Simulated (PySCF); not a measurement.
Precursor series Zr OH-NH2. Isolated molecules, 0 K electronic values unless said otherwise. One relaxed conformer stands for each flexible species; it need not be the lowest.

The charge on the central atom (Mulliken) from two functionals at the same geometries (PBE-D3(BJ)/def2-SVP), both in PySCF: PBE-D3(BJ)/def2-TZVP and TPSSh-D3(BJ)/def2-TZVP. 

```tsv
species	PBE-D3(BJ)/def2-TZVP (e)	TPSSh-D3(BJ)/def2-TZVP (e)
0 of 4 OH replaced by NH2	1.62	1.85
1 of 4 OH replaced by NH2	1.57	1.79
2 of 4 OH replaced by NH2 ([Zr(OH)2(NH2)2])	1.54	1.76
3 of 4 OH replaced by NH2 ([Zr(OH)(NH2)3])	1.53	1.75
4 of 4 OH replaced by NH2	1.51	1.72
```

Over these rows, drawn at random from the members with no instability flagged (it was tested for open shells, ions and some series alone), PBE minus TPSSh-D3(BJ): mean -0.22 e, from -0.23 e to -0.21 e.
